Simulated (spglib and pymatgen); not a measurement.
Space group Pnma (No. 62); a = 5.6539 Å, b = 7.5252 Å, c = 5.2326 Å, α = β = γ = 90.00°

```
atom  site  symmetry       x       y       z
----  ----  --------  ------  ------  ------
Ho      4c       .m.  0.0716  0.2500  0.4797
V       4a        -1  0.0000  0.0000  0.0000
O       8d         1  0.3107  0.0584  0.1932
O       4c       .m.  0.0460  0.7500  0.1180
```

All O atoms are moved by 0.15 Å along [110], the rest is kept.

Question: Which space group has the crystal after this change?

Answer: Monoclinic, point group m (order 2, from 8), Pearson symbol mP20. Geometry alone; nothing is said of energy. Sites in one of the equivalent settings:

Space group Pc (No. 7); a = 7.5252 Å, b = 5.2326 Å, c = 5.6539 Å, α = 90.00°, β = 90.00°, γ = 90.00°

| atom | site | symmetry | x | y | z |
|---|---|---|---|---|---|
| Ho | 2a | 1 | 0.7500 | 0.7297 | 0.4284 |
| Ho | 2a | 1 | 0.2500 | 0.2297 | 0.0716 |
| V | 2a | 1 | 0.5000 | 0.2500 | 0.5000 |
| V | 2a | 1 | 0.0000 | 0.7500 | 0.0000 |
| O | 2a | 1 | 0.4576 | 0.0568 | 0.8266 |
| O | 2a | 1 | 0.5743 | 0.4432 | 0.2053 |
| O | 2a | 1 | 0.0743 | 0.0568 | 0.8266 |
| O | 2a | 1 | 0.9576 | 0.4432 | 0.2053 |
| O | 2a | 1 | 0.2659 | 0.3680 | 0.4700 |
| O | 2a | 1 | 0.7659 | 0.1320 | 0.5619 |

Structure: Materials Project mp-19024, relaxed with DFT. (spglib and pymatgen; tolerance 0.01 Å.)
